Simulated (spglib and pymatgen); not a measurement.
```cif
data_Na8Tl8
_chemical_formula_sum 'Na8 Tl8'
_space_group_name_H-M_alt 'Cmcm'
_space_group_IT_number 63
_space_group_name_Hall '-C 2c 2'
_cell_length_a 9.40266
_cell_length_b 7.91891
_cell_length_c 6.33877
_cell_angle_alpha 90.000
_cell_angle_beta 90.000
_cell_angle_gamma 90.000
loop_
_space_group_symop_operation_xyz
  'x, y, z'
  '-x, -y, -z'
  '-x, -y, z+1/2'
  'x, y, -z+1/2'
  'x, -y, -z'
  '-x, y, z'
  '-x, y, -z+1/2'
  'x, -y, z+1/2'
  'x+1/2, y+1/2, z'
  '-x+1/2, -y+1/2, -z'
  '-x+1/2, -y+1/2, z+1/2'
  'x+1/2, y+1/2, -z+1/2'
  'x+1/2, -y+1/2, -z'
  '-x+1/2, y+1/2, z'
  '-x+1/2, y+1/2, -z+1/2'
  'x+1/2, -y+1/2, z+1/2'
loop_
_atom_site_label
_atom_site_type_symbol
_atom_site_symmetry_multiplicity
_atom_site_Wyckoff_symbol
_atom_site_fract_x
_atom_site_fract_y
_atom_site_fract_z
_atom_site_occupancy
Na1 Na 8 g 0.18375 0.32282 0.25000 1
Tl1 Tl 4 a 0.00000 0.00000 0.00000 1
Tl2 Tl 4 c 0.00000 0.65599 0.25000 1
```

Task: Which lines does a powder of this crystal give with neutron radiation (λ = 1.5401 Å)?

Result: Simulated powder pattern, neutron, λ = 1.5401 Å (kinematic, ideal powder, no thermal factors, coherent scattering alone; the 30 strongest lines at most, above 1 %, up to 2θ = 90°):

```tsv
2θ (°)	d (Å)	I/Imax (%)	hkl
18.85	4.701	49	(200)
20.26	4.379	23	(111)
29.46	3.028	18	(220)
31.83	2.808	100	(112)
32.74	2.733	61	(221)
33.81	2.648	72	(311)
35.28	2.541	76	(130)
36.27	2.474	48	(022)
38.24	2.351	23	(400)
41.18	2.190	23	(222)
42.07	2.145	30	(312)
52.10	1.753	22	(241)
52.77	1.733	26	(223)
53.51	1.711	32	(313)
53.73	1.704	24	(422)
54.60	1.679	25	(042)
58.15	1.585	67	(512)+(004)
58.29	1.581	30	(242)
58.86	1.567	21	(600)
60.37	1.532	41	(530)
66.69	1.401	20	(152)
67.85	1.380	22	(351)
68.61	1.366	27	(442)
69.87	1.345	49	(134)
71.13	1.324	29	(622)
82.97	1.163	18	(315)
84.47	1.146	26	(642)
85.77	1.132	22	(552)
87.43	1.114	26	(604)
88.73	1.101	51	(534)
```

Coordinates from mp-1078955 of the Materials Project (computed, not measured). By spglib and pymatgen, symprec 0.01 Å.
